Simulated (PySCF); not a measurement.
CH6AlAsO. Atoms are numbered in the order given.

```xyz
10

Al    -0.9178    -0.3366     0.0509
As     0.7803     1.3081     0.4673
H      1.7675     0.2329     0.8888
H      0.2696     1.5303     1.8830
H     -2.4352    -0.1880     0.4889
O     -0.4442    -1.7053    -0.8378
C     -1.0423    -2.8588    -1.3540
H     -0.9183    -2.8996    -2.4507
H     -0.5675    -3.7620    -0.9313
H     -2.1260    -2.9106    -1.1333
```

Geometry: ωB97X-D3(BJ)/def2-SVP. The structure was generated by enumeration; whether it is a known compound was not checked. Other conformers were not sampled.

Level of theory: PySCF with ωB97X/def2-TZVP.

Isolated molecule, no solvent.

Computed frontier levels, gap, dipole moment and polarisability:
```yaml
highest_occupied_level: -9.34 eV
lowest_empty_level: 0.94 eV
orbital_gap: 10.28 eV
dipole_moment: 1.20 D
quadrupole, principal values (traceless, Buckingham form, about the centre of nuclear charge): -4.67, 0.77, 3.90 D·Å
mean_static_polarisability: 74.6 bohr³ (11.05 Å³)
polarisability_principal_values: 61.1, 69.5, 93.1 bohr³
```
